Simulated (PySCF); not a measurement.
Gas-phase reaction: 2 GaNH2 + 2 NH → Ga2H6 + 4 N

Energies from PySCF, thermal terms from the rigid-rotor harmonic-oscillator model, ideal gas at 1 bar. † marks an energy on the PBE0/def2-TZVP geometry and frequencies; other levels use their own. MP2 freezes the core. 6-31G* has spherical d functions here. Open shells (unrestricted): NH (multiplicity 3), N (multiplicity 4); the rest are closed-shell singlets. B3LYP is the form with VWN-RPA correlation. Ga: all electrons, no relativistic terms. GaNH2, Ga2H6: computed as isolated molecules; such fragments, hydroxides, amides, oligomers or adducts are transient or little studied in the gas. MP2 isn't extrapolated to the basis-set limit.

```csv
level,"ΔH°(298 K), kJ"
B3LYP/6-31G*,?
HF/6-31G*,397
M06-2X/def2-TZVP†,1167
MP2/def2-TZVPP†,?
PBE0/def2-QZVP†,?
ωB97X-V/def2-TZVP†,1148
```

Problem. What belongs in the gaps?

Solution. 
- B3LYP/6-31G*, ΔH°(298 K), kJ: 1168
- MP2/def2-TZVPP†, ΔH°(298 K), kJ: 1092
- PBE0/def2-QZVP†, ΔH°(298 K), kJ: 1193
